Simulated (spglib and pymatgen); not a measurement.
Ta6Co16Ge7: a form to analyse

Space group Fm-3m (No. 225); a = 11.280 Å, b = 11.280 Å, c = 11.280 Å, α = 90.00°, β = 90.00°, γ = 90.00°

```tsv
atom	site	symmetry	x	y	z
Ta	24e	4m.m	0.0000	0.0000	0.2983
Co	32f	.3m	0.1194	0.1194	0.1194
Co	32f	.3m	0.3337	0.3337	0.3337
Ge	24d	m.mm	0.0000	0.2500	0.2500
Ge	4a	m-3m	0.0000	0.0000	0.0000
```

List the strongest reflections for Cu Kα radiation (λ = 1.54184 Å).

Simulated powder pattern, Cu Kα, λ = 1.54184 Å (kinematic, ideal powder, no thermal factors, no anomalous dispersion; the 30 strongest lines at most, above 1 %, up to 2θ = 90°):

```tsv
2θ (°)	d (Å)	I/Imax (%)	hkl
13.60	6.512	4.8	(111)
15.71	5.640	3.6	(200)
22.29	3.988	6.8	(220)
26.20	3.401	3.0	(311)
27.39	3.256	15	(222)
31.73	2.820	17	(400)
34.67	2.588	26	(331)
35.60	2.522	5.6	(420)
39.12	2.302	37	(422)
41.60	2.171	100	(511)+(333)
45.49	1.994	100	(440)
47.70	1.907	4.1	(531)
48.42	1.880	19	(600)+(442)
58.43	1.579	13	(551)+(711)
59.06	1.564	4.2	(640)
63.33	1.468	22	(731)+(553)
66.29	1.410	7.6	(800)
68.03	1.378	14	(733)
68.61	1.368	2.2	(644)+(820)
70.89	1.329	26	(822)+(660)
72.58	1.302	13	(555)+(751)
75.37	1.261	2.5	(840)
77.02	1.238	8.3	(753)+(911)
77.57	1.231	10	(842)
81.38	1.182	2.2	(931)
84.08	1.151	8.1	(844)
85.69	1.134	18	(933)+(771)
86.23	1.128	2.9	(10 0 0)+(860)
88.37	1.106	7.0	(862)+(10 2 0)
89.98	1.090	20	(773)+(951)
```

Structure: Materials Project mp-672652, relaxed with DFT. Analysis: spglib and pymatgen, 0.01 Å.
